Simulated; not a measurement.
## Input and output of a self-consistent single point for MnTcO3 (R-3, 10 atoms in the cell) (unnamed code)

Method of the run: LDA (PW92), default PAW files made with PBE (plane waves; the unnamed code).

The input file:

Input for a build of the unnamed code from before 0.2:
```yaml
crystal:
  lattice:
    - [2.447565, 1.413103, 4.516834]
    - [-2.447565, 1.413103, 4.516834]
    - [0.000000, -2.826205, 4.516834]
  atoms:
    - { symbol: Mn, position: [0.355370, 0.355370, 0.355370], spin: 4.0 }
    - { symbol: Mn, position: [0.644630, 0.644630, 0.644630], spin: 4.0 }
    - { symbol: O, position: [0.221740, 0.562490, 0.950950] }
    - { symbol: O, position: [0.950950, 0.221740, 0.562490] }
    - { symbol: O, position: [0.562490, 0.950950, 0.221740] }
    - { symbol: O, position: [0.778260, 0.437510, 0.049050] }
    - { symbol: O, position: [0.049050, 0.778260, 0.437510] }
    - { symbol: O, position: [0.437510, 0.049050, 0.778260] }
    - { symbol: Tc, position: [0.146400, 0.146400, 0.146400] }
    - { symbol: Tc, position: [0.853600, 0.853600, 0.853600] }
kpoints:
  mp_grid: { grid: [5, 5, 5] }
hamiltonian:
  xc: lda
  pseudopotentials: { kind: paw }
magnetization:
  spin_polarized: true
scf:
  occupations: { method: fermi_dirac, width: 0.136 eV }
output:
  forces: true
  eigenvalues: true
  stress: true
```

Output, abridged:

```
WARN basis.ecutwfc = 500 eV, the default
WARN dft: RAYON_NUM_THREADS=1 ignored (pool sized by the plan → 1); use --threads N
scf.n_bands auto-derived: 64 (N_el = 96.0; filled up to band 48; 63 by the electrons, moments and atoms)
Pseudopotentials: kind: paw
Pseudopotential: Mn, paw, valence charge 15
Pseudopotential: O, paw, valence charge 6
Pseudopotential: Tc, paw, valence charge 15
Crystal: 10 atoms, lattice volume = 93.733 Å³
Basis set: ecut = 500 eV, 2375 PW (Γ)
Bands: 64, of which v1, the nominal top of the filled ones, is band 48 counted from 1 (47 counted from 0)
Symmetry: 6 space group operations
Space group: R-3 (ITA 148), of the structure as read, at distance tolerance 4.5e-5 Å
Magnetic group: BNS 148.17 (UNI 1247), of the structure as read, at distance tolerance 4.5e-5 Å
k-points: 23 of 125
PAW frozen core: Mn, regenerated for the run's functional, and the local potential with it
PAW frozen core: O, regenerated for the run's functional, and the local potential with it
PAW frozen core: Tc, regenerated for the run's functional, and the local potential with it
Initial density: superposition of atomic densities (chi_scale 0.1, normalization cell, long waves kept (reshape's long-wave potential 0.04 eV rms))
Starting moments: Σ|m| = 8 μB on 2 of 10 sites
Initial wavefunctions: pseudopotential atomic-orbital guess
Eigensolver: davidson
Functional: x = slater, c = lda
SCF iter   1: F=—  HF=-21571.873758 eV  |F-HF|=—  |Δ(HF+E_count)|=         —  Δρ=8.82e-2 (↑8.82e-2 ↓7.26e-2)  dr2=2.29e1  dr2_m=2.35e-1  M=6.870 μB ∫|m|=7.790 μB  β_m=0.30  ethr=3.10e-3  ⟨swp⟩=5.2  Hψ=9984  notcnv=0  defer=13
Mixer restart at iter 1: flushing history
all-band conjugate gradients solve this SCF's bands
preconditioner: auto → Kerker (q_TF=auto, 2.739 Å⁻¹)
spin=Collinear: Kerker preconditioning applied to the charge; magnetization (m = ρ↑ − ρ↓) channel mixes plain (no charge-response kernel on spin).
SCF iter   2: F=—  HF=-21572.917272 eV  |F-HF|=—  |Δ(HF+E_count)|=    1.04e0  Δρ=4.03e-2 (↑3.39e-2 ↓4.03e-2)  dr2=5.34e0  dr2_m=8.83e-2  M=6.743 μB ∫|m|=7.843 μB  β_m=0.39  ethr=3.10e-3  ⟨swp⟩=2.6  Hψ=6223  notcnv=0  defer=127
   [... lines left out ...]
SCF iter  13: F=—  HF=-21572.724327 eV  |F-HF|=—  |Δ(HF+E_count)|=   2.25e-6  Δρ=2.78e-5 (↑2.78e-5 ↓1.59e-5)  dr2=2.19e-6  dr2_m=5.32e-8  M=5.774 μB ∫|m|=8.738 μB  β_m=0.98  ethr=2.68e-8  ⟨swp⟩=2.1  Hψ=3586  notcnv=0  defer=121
SCF iter  14: F=—  HF=-21572.724327 eV  |F-HF|=—  |Δ(HF+E_count)|=   7.87e-9  Δρ=1.37e-5 (↑1.37e-5 ↓5.81e-6)  dr2=3.69e-7  dr2_m=2.79e-8  M=5.774 μB ∫|m|=8.738 μB  β_m=0.99  ethr=2.28e-9  ⟨swp⟩=1.3  Hψ=3265  notcnv=0  defer=121
SCF iter  15: F=—  HF=-21572.724327 eV  |F-HF|=—  |Δ(HF+E_count)|=   3.24e-8  Δρ=2.42e-6 (↑2.42e-6 ↓1.45e-6)  dr2=5.32e-9  dr2_m=2.40e-9  M=5.774 μB ∫|m|=8.738 μB  β_m=0.98  ethr=3.84e-10  ⟨swp⟩=1.7  Hψ=3198  notcnv=0  defer=121
SCF iter  16: F=-21572.724327 eV  HF=-21572.724327 eV  |F-HF|=8.59e-10  |Δ(HF+E_count)|=   1.97e-9  Δρ=5.99e-7 (↑5.99e-7 ↓3.50e-7)  dr2=1.30e-9  dr2_m=3.94e-11  M=5.774 μB ∫|m|=8.738 μB  ethr=5.54e-12  ⟨swp⟩=9.0  Hψ=10530  notcnv=0
SCF 1 converged in 16 iterations: F = -21572.724327 eV  dr2 = 1.30e-9
SCF converged after 16 iterations
Magnetization: 5.7740 μB (50.8870 up, 45.1130 down)
Absolute magnetization: 8.7527 μB (∫|ρ↑−ρ↓|, with the PAW one-centre terms)
Spin contamination: 1.5699 ħ² per cell (⟨S²⟩ above its minimum at these occupations)
Per-site moments (μB) at R_I (Å): [(3.109645529606145, 0.824545677778229), (3.109645529606145, 0.8245456777782294), (-0.00674161843602707, 0.7438282070002994), (-0.006741618436027004, 0.7438282070002994), (-0.006741618436026833, 0.7438282070002995), [...]
Free energy (F): -21572.724327 eV
Harris-Foulkes:  -21572.724327 eV  (|F-HF|=8.59e-10)
Internal energy: -21572.301085 eV  (E = F + TS)
E sigma→0 (E₀):  -21572.512706 eV
Entropy (-TS):   -0.423242 eV (-42.324 meV/atom)
Fermi energy:    16.392562 eV
--- Per-component energies (eV) ---
  E_band       = -607.516728
  E_kinetic    = 2929.586207
  E_local      = -8518.059203  (includes V_loc(G=0)·N_el)
  E_nonlocal   = 1403.674267
  E_hartree    = 3051.717457
  E_xc         = -1138.006175
  E_vxc        = -1440.615266  (∫ρ·V_xc dr)
  E_paw        = -9708.736495  (= ΣΔE_a)
  E_vpaw       = -1085.544893  (= ΣTr[D̂ρ^β])
  E_aug_tail   = 0.006118  (compensation charges beyond the density's cutoff)
  E_ewald      = -9594.856138
  E_core_change = 2.372877  (= ΣΔE_core)
  E_smearing   = -0.423242  (= −TS)
  E_closure    = 0.000000  (closes the sum)
  Σ components = -21572.724327   (vs F -21572.724327, Δ=0.00e0)
--- Forces (eV/Å), atoms counted from 1 ---
  atom   1  Mn    -0.00000000    -0.00000000    -0.02924723
  atom   2  Mn     0.00000000     0.00000000     0.02924723
  atom   3  O      3.19081012     1.20604338     2.84313215
  atom   4  O     -2.63986918     2.16030108     2.84313212
  atom   5  O     -0.55094094    -3.36634415     2.84313232
  atom   6  O     -3.19081012    -1.20604338    -2.84313215
  atom   7  O      2.63986918    -2.16030108    -2.84313212
  atom   8  O      0.55094094     3.36634415    -2.84313232
  atom   9  Tc    -0.00000000     0.00000014     3.82331176
  atom  10  Tc     0.00000000    -0.00000014    -3.82331176
   [... lines left out ...]
--- Stress (GPa, compression-positive) ---
       37.998711      -0.000000       0.000000
        0.000000      37.998711      -0.000000
       -0.000000      -0.000000      26.134029
  P = ⅓ Tr σ = 34.0438 GPa (340.438 kbar)
  The stress holds the Pulay correction. Without it, at fixed plane waves, as pw.x and ABINIT print it: P = 33.9803 GPa
--- Band table (eV; the first three rows and the last of 46) ---
  k-point 0 ↑: bands = ["-64.3101", "-64.2980", "-51.6020", "-51.5255", "-33.4756", "-33.4756", "-33.4508", "-33.4396", "-33.4142", "-33.4142", "-24.2160", "-24.2160", "-23.9102", "-23.8115", "-23.8115", "-23.7824", "-5.6509", "-4.2152", "-4.2152", [...]
  k-point 1 ↑: bands = ["-64.3091", "-64.2990", "-51.5956", "-51.5320", "-33.4774", "-33.4732", "-33.4480", "-33.4423", "-33.4168", "-33.4124", "-24.2294", "-24.1945", "-23.8943", "-23.8634", "-23.8000", "-23.7674", "-5.4493", "-4.2789", "-4.2115", [...]
  k-point 2 ↑: bands = ["-64.3067", "-64.3014", "-51.5808", "-51.5469", "-33.4803", "-33.4677", "-33.4483", "-33.4420", "-33.4224", "-33.4096", "-24.2493", "-24.1486", "-23.9352", "-23.8614", "-23.7878", "-23.7694", "-4.9573", "-4.4032", "-4.2311", [...]
  k-point 22 ↓: bands = ["-60.6018", "-60.5902", "-52.0556", "-51.9931", "-29.8840", "-29.8821", "-29.8666", "-29.8595", "-29.8115", "-29.8053", "-24.7069", "-24.6723", "-24.3393", "-24.3327", "-24.2848", "-24.2092", "-4.9765", "-4.3239", "-4.2078", [...]
```

The run converged in 16 iterations.

The starting cell was generated: these elements placed on a structure prototype, without a prior relaxation; it need not be a known phase or ordering of this composition. Its lattice was rescaled by a random factor within 2.5 % of one. The magnetic order is the one reached from the typed start; others were not searched systematically. With a pressure of about 34 GPa the cell is away from its equilibrium volume at this level. Forces in this geometry exceed 1 eV/Å. The unnamed code's pressure includes its estimate of the finite-basis (Pulay) stress.
